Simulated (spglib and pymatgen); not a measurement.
A powder of Rb3Lu(PO4)2 is trigonal.

Simulated powder pattern, Fe Kα, λ = 1.93735 Å (kinematic, ideal powder, no thermal factors, no anomalous dispersion; the 18 strongest lines at most, above 1 %, up to 2θ = 90°):

```json
[
 {"2θ (°)": "13.81", "I/Imax (%)": "18"},
 {"2θ (°)": "22.98", "I/Imax (%)": "18"},
 {"2θ (°)": "26.91", "I/Imax (%)": "19"},
 {"2θ (°)": "36.39", "I/Imax (%)": "100"},
 {"2θ (°)": "40.37", "I/Imax (%)": "69"},
 {"2θ (°)": "48.67", "I/Imax (%)": "9.2"},
 {"2θ (°)": "49.19", "I/Imax (%)": "8.9"},
 {"2θ (°)": "55.47", "I/Imax (%)": "35"},
 {"2θ (°)": "57.49", "I/Imax (%)": "5.2"},
 {"2θ (°)": "62.74", "I/Imax (%)": "5.8"},
 {"2θ (°)": "63.62", "I/Imax (%)": "4.4"},
 {"2θ (°)": "65.02", "I/Imax (%)": "4.6"},
 {"2θ (°)": "65.46", "I/Imax (%)": "5.8"},
 {"2θ (°)": "70.81", "I/Imax (%)": "29"},
 {"2θ (°)": "72.59", "I/Imax (%)": "24"},
 {"2θ (°)": "73.41", "I/Imax (%)": "12"},
 {"2θ (°)": "79.39", "I/Imax (%)": "3.6"},
 {"2θ (°)": "87.29", "I/Imax (%)": "12"}
]
```

Task: Index the lines and give the lattice centring and cell parameters.

Result: Centring P, a = b = 5.614 Å, c = 8.057 Å, α = β = 90.00°, γ = 120.00°. Lines: 13.81° (0001), 22.98° (1 0 -1 0), 26.91° (0 1 -1 1)+(1 0 -1 1), 36.39° (1 0 -1 2)+(0 1 -1 2), 40.37° (1 1 -2 0), 48.67° (1 0 -1 3)+(0 1 -1 3), 49.19° (2 0 -2 1)+(0 2 -2 1), 55.47° (2 0 -2 2)+(0 2 -2 2), 57.49° (0004), 62.74° (0 1 -1 4)+(1 0 -1 4), 63.62° (2 1 -3 0), 65.02° (0 2 -2 3)+(2 0 -2 3), 65.46° (1 2 -3 1)+(2 1 -3 1), 70.81° (2 1 -3 2)+(1 2 -3 2), 72.59° (1 1 -2 4), 73.41° (3 0 -3 0), 79.39° (2 1 -3 3)+(1 2 -3 3), 87.29° (2 2 -4 0). The structure behind the pattern has space group P-3m1 (No. 164); the lines alone need not fix it.

The structure is the DFT-relaxed one (GGA, GGA+U or r2SCAN) of Materials Project entry mp-1103735. (spglib and pymatgen; tolerance 0.01 Å.)
